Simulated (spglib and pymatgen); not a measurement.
Space group Cmcm (No. 63); a = 3.2031 Å, b = 15.7123 Å, c = 5.0186 Å, α = β = γ = 90.00°

| atom | site | symmetry | x | y | z |
|---|---|---|---|---|---|
| Mg | 4c | m2m | 0.0000 | 0.1101 | 0.7500 |
| Cd | 4c | m2m | 0.0000 | 0.5547 | 0.2500 |
| Cd | 4c | m2m | 0.0000 | 0.2220 | 0.2500 |

**Question.** How many optical modes are there at Γ, of which symmetry, and which show in IR and Raman spectra?

**Answer.** Point group mmm, 6 atoms in the primitive cell, 18 modes. Γ = 3Ag + 3B1g + 3B3g + 3B1u + 3B2u + 3B3u. Acoustic: B1u + B2u + B3u. IR active: 2B1u + 2B2u + 2B3u. Raman active: 3Ag + 3B1g + 3B3g. Silent: none. (Labels as in phonopy's character tables, standard setting.)

The structure is the DFT-relaxed one (GGA, GGA+U or r2SCAN) of Materials Project entry mp-1094763. Worked out with spglib and pymatgen to 0.01 Å.
